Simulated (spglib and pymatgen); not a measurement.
Simulated powder pattern, Cu Kα1, λ = 1.54056 Å (kinematic, ideal powder, no thermal factors, no anomalous dispersion; the 14 strongest lines at most, above 1 %, up to 2θ = 90°):

```tsv
2θ (°)	I/Imax (%)
16.38	31
18.09	79
32.22	48
35.91	91
36.64	44
37.66	46
43.92	37
44.93	34
46.15	78
47.58	100
47.81	38
48.90	41
56.63	58
57.87	41
```

Problem. To which candidate does the pattern belong?
A) Ta3CrS6, P6₃22 (No. 182), a = b = 5.7547 Å, c = 12.2667 Å, α = β = 90.00°, γ = 120.00°
B) RbCr3S5, C2/m (No. 12), a = 19.5776 Å, b = 3.5330 Å, c = 12.2193 Å, α = γ = 90.00°, β = 122.87°
C) FeSO4, Pnma (No. 62), a = 8.7036 Å, b = 6.7473 Å, c = 4.7824 Å, α = β = γ = 90.00°
D) Cr2FeS4, C2/m (No. 12), a = 11.9323 Å, b = 3.1843 Å, c = 5.6735 Å, α = γ = 90.00°, β = 114.97°

Solution. D, Cr2FeS4, C2/m (No. 12), a = 11.9323 Å, b = 3.1843 Å, c = 5.6735 Å, α = γ = 90.00°, β = 114.97°

Other candidates: FeSO4, DFT-relaxed, Materials Project mp-19254; Ta3CrS6, DFT-relaxed, Materials Project mp-1189011; RbCr3S5, DFT-relaxed, Materials Project mp-616544.

Structure: Materials Project mp-1078247, relaxed with DFT. Analysis: spglib and pymatgen, 0.01 Å.
